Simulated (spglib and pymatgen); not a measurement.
## Pr3Ni13B2 in P6/mmm

Space group P6/mmm (No. 191); a = b = 5.046 Å, c = 10.960 Å, α = β = 90.00°, γ = 120.00°

```tsv
atom	site	symmetry	x	y	z
Pr	1a	6/mmm	0.0000	0.0000	0.0000
Pr	2e	6mm	0.0000	0.0000	0.3296
Ni	3g	mmm	0.5000	0.5000	0.5000
Ni	4h	3m.	0.3333	0.6667	0.3190
Ni	6i	2mm	0.5000	0.5000	0.1331
B	2c	-6m2	0.3333	0.6667	0.0000
```

### Question
Do the factor-group analysis of the Γ-point phonons.

### Answer
Point group 6/mmm, 18 atoms in the primitive cell, 54 modes. Γ = 3A1g + 3B1g + B2g + 4E1g + 3E2g + 6A2u + 2B1u + 3B2u + 8E1u + 3E2u. Acoustic: A2u + E1u. IR active: 5A2u + 7E1u. Raman active: 3A1g + 4E1g + 3E2g. Silent: 3B1g + B2g + 2B1u + 3B2u + 3E2u. (Labels as in phonopy's character tables, standard setting.)

Structure: Materials Project mp-1188184, relaxed with DFT. By spglib and pymatgen, symprec 0.01 Å.
